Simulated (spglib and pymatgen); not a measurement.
Space group P-62m (No. 189); a = b = 7.559 Å, c = 3.754 Å, α = β = 90.00°, γ = 120.00°

```
atom  site  symmetry       x       y       z
----  ----  --------  ------  ------  ------
Ho      3f       m2m  0.0000  0.4049  0.0000
Sn      3g       m2m  0.2641  0.2641  0.5000
Rh      2d      -6..  0.3333  0.6667  0.5000
Rh      1a      -62m  0.0000  0.0000  0.0000
```

In a 2×2×2 supercell of the conventional cell, repeated periodically, the Rh atom at (0.0000, 0.0000, 0.0000) of the first cell is replaced by Sc; no atom relaxes.

Task: Which space group has the crystal after this change?

Result: Hexagonal, point group -6m2 (order 12, from 12), Pearson symbol hP72. (No energy is implied.) Sites in one of the equivalent settings:

Space group P-62m (No. 189); a = 15.118 Å, b = 15.118 Å, c = 7.509 Å, α = 90.00°, β = 90.00°, γ = 120.00°

| atom | site | symmetry | x | y | z |
|---|---|---|---|---|---|
| Ho | 3f | m2m | 0.0000 | 0.2024 | 0.0000 |
| Ho | 3g | m2m | 0.7976 | 0.7976 | 0.5000 |
| Ho | 3f | m2m | 0.2976 | 0.2976 | 0.0000 |
| Ho | 3g | m2m | 0.2976 | 0.2976 | 0.5000 |
| Ho | 6j | m.. | 0.2024 | 0.5000 | 0.0000 |
| Ho | 6k | m.. | 0.2024 | 0.5000 | 0.5000 |
| Sn | 6i | ..m | 0.1320 | 0.1320 | 0.2500 |
| Sn | 12l | 1 | 0.1320 | 0.6320 | 0.2500 |
| Sn | 6i | ..m | 0.6320 | 0.6320 | 0.2500 |
| Rh | 12l | 1 | 0.1667 | 0.3333 | 0.2500 |
| Rh | 4h | 3.. | 0.3333 | 0.6667 | 0.2500 |
| Sc | 1a | -62m | 0.0000 | 0.0000 | 0.0000 |
| Rh | 1b | -62m | 0.0000 | 0.0000 | 0.5000 |
| Rh | 3f | m2m | 0.0000 | 0.5000 | 0.0000 |
| Rh | 3g | m2m | 0.5000 | 0.5000 | 0.5000 |

Coordinates from mp-11971 of the Materials Project (computed, not measured). (spglib and pymatgen; tolerance 0.01 Å.)
